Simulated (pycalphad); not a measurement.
Effect of Fe content in Al-Fe-Mn

Source of the numbers: pycalphad with the COST 507 light-alloy database (1999); pressure 1 atm. The data set is of 1999 and partly superseded. Amounts are mole fractions of atoms.

```json
[
 {"alloy": "Al-0.4Fe-1.75Mn (at.%)", "liquidus (°C)": "713", "first solid": "AL6MN", "solidus (°C)": "657", "phases at 577 °C": "fcc 0.86, AL6MN 0.14"},
 {"alloy": "Al-0.8Fe-1.75Mn (at.%)", "liquidus (°C)": "725", "first solid": "AL6MN", "solidus (°C)": "656", "phases at 577 °C": "fcc 0.83, AL6MN 0.17"},
 {"alloy": "Al-1.21Fe-1.75Mn (at.%)", "liquidus (°C)": "736", "first solid": "AL13FE4", "solidus (°C)": "656", "phases at 577 °C": "fcc 0.80, AL6MN 0.20"},
 {"alloy": "Al-1.61Fe-1.75Mn (at.%)", "liquidus (°C)": "764", "first solid": "AL13FE4", "solidus (°C)": "655", "phases at 577 °C": "fcc 0.77, AL6MN 0.23"},
 {"alloy": "Al-2.41Fe-1.75Mn (at.%)", "liquidus (°C)": "808", "first solid": "AL13FE4", "solidus (°C)": "654", "phases at 577 °C": "fcc 0.72, AL6MN 0.27, AL13FE4 0.01"},
 {"alloy": "Al-6.44Fe-1.75Mn (at.%)", "liquidus (°C)": "952", "first solid": "AL13FE4", "solidus (°C)": "654", "phases at 577 °C": "fcc 0.58, AL13FE4 0.23, AL6MN 0.20"}
]
```

Database names, with the compositions (at.%) that they take in these runs: AL6MN: Al 86 Mn 4-12 Fe 3-10; AL13FE4: Al 76 Fe 19-23 Mn 1-5.
